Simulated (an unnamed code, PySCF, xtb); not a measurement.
Gas-phase reaction in SMILES: CC(C)(C)N[SiH3] + 5 [H][H] (H2) -> 4 C (CH4) + N (NH3) + [SiH4] (SiH4)
Each molecule is optimised on its own at B3LYP-D3(BJ)/def2-TZVP (unnamed code), one conformer each, not searched for the lowest. Frequencies are from the unnamed code or PySCF.
Geometry of the first species:
```
C
N 1 1.4710
H 2 1.0095 1 112.15
C 1 1.5300 2 109.01 3 168.90
H 4 1.0905 1 110.82 2 -58.29
H 4 1.0905 5 108.55 1 121.18
H 4 1.0928 5 108.34 6 116.29
C 1 1.5313 2 108.26 3 49.80
H 8 1.0906 1 110.42 2 59.86
H 8 1.0916 9 108.75 1 -122.06
H 8 1.0930 9 108.17 10 -116.78
C 1 1.5364 2 110.56 3 -70.46
H 12 1.0911 1 110.53 2 -60.03
H 12 1.0921 13 108.02 1 -120.89
H 12 1.0924 13 108.33 14 -116.84
Si 2 1.7211 3 115.55 1 -158.28
H 16 1.4815 2 105.72 3 -16.18
H 16 1.4826 17 109.51 2 120.96
H 16 1.4896 17 108.63 18 115.63
```

Quantity: energy of full hydrogenation (enthalpy at 298 K, with B3LYP-D3(BJ) rigid-rotor harmonic-oscillator terms), in kcal/mol. Correlated levels leave the core frozen unless marked. Spin-orbit coupling is left out. Non-relativistic unless marked X2C. CBS(X,Y): correlation extrapolated as X^-3; Hartree-Fock from the larger set. The bracket is a focal-point correction in the basis named.

```csv
level,program,energy of full hydrogenation (kcal/mol)
GFN2-xTB,xtb,-46.8
PBE-D3(BJ)/def2-TZVPD,unnamed code + dftd3,-45.6
```

Question: What does RI-MP2/CBS(aug-cc-pV(T+d)Z,aug-cc-pV(Q+d)Z)+[CCSD(T)-MP2]/aug-cc-pV(T+d)Z (unnamed code) give?

Answer: -44.9 kcal/mol
